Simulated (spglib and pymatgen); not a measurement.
**HfTe3 structure problem**

Consider the following.

```
CELL_PARAMETERS angstrom
      5.94675     0.00000     0.00000
      0.00000     3.98451     0.00000
     -1.41911     0.00000    10.32160
ATOMIC_POSITIONS crystal
  Hf 0.28725 0.75000 0.15903
  Hf 0.71275 0.25000 0.84097
  Te 0.43865 0.75000 0.67997
  Te 0.56135 0.25000 0.32003
  Te 0.76262 0.75000 0.04953
  Te 0.23738 0.25000 0.95047
  Te 0.90236 0.75000 0.67333
  Te 0.09764 0.25000 0.32667
```

Q: What is the symmetry of this crystal? Give space group, standard cell and sites.

A: Monoclinic, point group 2/m, Pearson symbol mP8; the primitive cell holds 8 atoms. Sites, in one of the equivalent choices of origin:

Space group P2₁/m (No. 11); a = 5.9467 Å, b = 3.9845 Å, c = 10.4187 Å, α = γ = 90.00°, β = 97.83°

```csv
atom,site,symmetry,x,y,z
Hf,2e,m,0.2873,0.7500,0.1590
Te,2e,m,0.5614,0.2500,0.3200
Te,2e,m,0.2374,0.2500,0.9505
Te,2e,m,0.0976,0.2500,0.3267
```

Structure: Materials Project mp-1025459, relaxed with DFT. (spglib and pymatgen; tolerance 0.01 Å.)
